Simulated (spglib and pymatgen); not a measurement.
Space group I4/mmm (No. 139); a = 3.861 Å, b = 3.861 Å, c = 10.207 Å, α = 90.00°, β = 90.00°, γ = 90.00°

```json
[
 {"atom": "Ce", "site": "2a", "symmetry": "4/mmm", "x": "0.0000", "y": "0.0000", "z": "0.0000"},
 {"atom": "B", "site": "4e", "symmetry": "4mm", "x": "0.0000", "y": "0.0000", "z": "0.3526"},
 {"atom": "Rh", "site": "4d", "symmetry": "-4m2", "x": "0.0000", "y": "0.5000", "z": "0.2500"},
 {"atom": "C", "site": "2b", "symmetry": "4/mmm", "x": "0.0000", "y": "0.0000", "z": "0.5000"}
]
```

Problem. Generate every atomic position in the conventional cell.

Solution. 12 atoms, in fractional coordinates:

| atom | x | y | z |
|---|---|---|---|
| Ce | 0.0000 | 0.0000 | 0.0000 |
| Ce | 0.5000 | 0.5000 | 0.5000 |
| B | 0.0000 | 0.0000 | 0.3526 |
| B | 0.0000 | 0.0000 | 0.6474 |
| B | 0.5000 | 0.5000 | 0.1474 |
| B | 0.5000 | 0.5000 | 0.8526 |
| Rh | 0.0000 | 0.5000 | 0.2500 |
| Rh | 0.0000 | 0.5000 | 0.7500 |
| Rh | 0.5000 | 0.0000 | 0.2500 |
| Rh | 0.5000 | 0.0000 | 0.7500 |
| C | 0.0000 | 0.0000 | 0.5000 |
| C | 0.5000 | 0.5000 | 0.0000 |

Coordinates from mp-6191 of the Materials Project (computed, not measured). By spglib and pymatgen, symprec 0.01 Å.
